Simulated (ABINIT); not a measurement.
Planning a run of ABINIT 10.8.3 on Ga2O3 (R-3c). The input:

```
acell 3*1.0 Angstrom
rprim 
  2.498699193881 1.442624652211 4.483549768500
  -2.498699193881 1.442624652211 4.483549768500
  0.000000000000 -2.885249304422 4.483549768500
ntypat 2
znucl 31 8
natom 10
typat 1 1 1 1 2 2 2 2 2 2
xred 
  0.855585580000 0.855585580000 0.855585580000
  0.644414420000 0.644414420000 0.644414420000
  0.144414420000 0.144414420000 0.144414420000
  0.355585580000 0.355585580000 0.355585580000
  0.750000000000 0.446832820000 0.053167180000
  0.446832820000 0.053167180000 0.750000000000
  0.053167180000 0.750000000000 0.446832820000
  0.250000000000 0.553167180000 0.946832820000
  0.946832820000 0.250000000000 0.553167180000
  0.553167180000 0.946832820000 0.250000000000
pp_dirpath "pseudos"
pseudos "Ga.upf, O.upf"
ecut 45
ngkpt 4 4 4
nshiftk 1
shiftk 0 0 0
kptopt 1
chksymbreak 0
istwfk *1
occopt 1
irdwfk 1
optdriver 4
nband 166
gwcalctyp 10
ecutsigx 45
symsigma 1
nkptgw 13
kptgw 
  0.0000000000 0.0000000000 0.0000000000
  0.2500000000 0.0000000000 0.0000000000
  0.5000000000 0.0000000000 0.0000000000
  0.2500000000 0.2500000000 0.0000000000
  0.5000000000 0.2500000000 0.0000000000
  -0.2500000000 0.2500000000 0.0000000000
  0.5000000000 0.5000000000 0.0000000000
  0.2500000000 0.2500000000 0.2500000000
  0.5000000000 0.2500000000 0.2500000000
  -0.2500000000 0.2500000000 0.2500000000
  0.5000000000 0.5000000000 0.2500000000
  -0.2500000000 0.5000000000 0.2500000000
  0.5000000000 0.5000000000 0.5000000000
bdgw 
  43 70
  43 70
  43 70
  43 70
  43 70
  43 70
  43 70
  43 70
  43 70
  43 70
  43 70
  43 70
  43 70
ecuteps 3.8
irdscr 1
ppmodel 1
indata_prefix "in"
outdata_prefix "out"
tmpdata_prefix "tmp"
```

```sh
OMP_NUM_THREADS=1 mpirun -n 8 abinit run.abi > log
```

Q: How long will it take on 8 MPI ranks of Arm Neoverse V2, shared host, and how much memory?

It took 16 min; on shared hardware allow 7.8 min to 31 min. Peak host memory was 17 GiB.

[Paths, hosts, dates, memory and timing lines, banners, echoed tables and standing remarks are left out of the program output.]

[Logs are printed without paths, hosts, clocks, repeated set-up lines and the standing remarks that a program may print on its own settings, such as how far it seeks lower states.]

[Runs of the session that timed out or met a known fault of the program may be left out.]

[Hosts, paths, dates, database ids (printed as entryN), source tags and the programs' standing remarks are cut or masked in the printed files.]

[G0W0 gaps are taken among the corrected bands and points alone; a level outside them can change the order at an edge.]

[Where the unnamed code stands beside ABINIT at settings called matched, ABINIT's density can come from a denser mesh and the files from another edition; pairs whose starting gaps differed by over 0.03 eV were left out, so agreement reads better than it is.]
